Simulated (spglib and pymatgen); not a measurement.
## YPtF$_{7}$ structure problem

Space group P2₁/c (No. 14); a = 8.782 Å, b = 5.420 Å, c = 11.880 Å, α = 90.00°, β = 117.70°, γ = 90.00°

| atom | site | symmetry | x | y | z |
|---|---|---|---|---|---|
| Y | 4e | 1 | 0.1867 | 0.2616 | 0.2640 |
| Pt | 4e | 1 | 0.2718 | 0.7583 | 0.0426 |
| F | 4e | 1 | 0.7054 | 0.4321 | 0.0875 |
| F | 4e | 1 | 0.2777 | 0.4581 | 0.1340 |
| F | 4e | 1 | 0.2557 | 0.9420 | 0.1773 |
| F | 4e | 1 | 0.4789 | 0.2759 | 0.3601 |
| F | 4e | 1 | 0.2743 | 0.4335 | 0.4589 |
| F | 4e | 1 | 0.0222 | 0.7466 | 0.4498 |
| F | 4e | 1 | 0.0351 | 0.5969 | 0.2316 |

Primitive lattice vectors (Å):
```
 8.7819   0.0000   0.0000
 0.0000   5.4197   0.0000
-5.5216   0.0000  10.5189
```

Question: Compute the reciprocal basis b1, b2, b3 (a_i·b_j = 2π δ_ij).

Answer: rows in 1/Å:
```
0.7155  0.0000  0.3756
0.0000  1.1593  0.0000
0.0000  0.0000  0.5973
```

Zone volume 0.4955 Å⁻³.

Question: Reduce the Γ-centred 6×6×4 Monkhorst–Pack mesh by symmetry and time reversal: how many points are left?

Answer: 56 of 144.

Structure: Materials Project mp-1207656, relaxed with DFT. (spglib and pymatgen; tolerance 0.01 Å.)
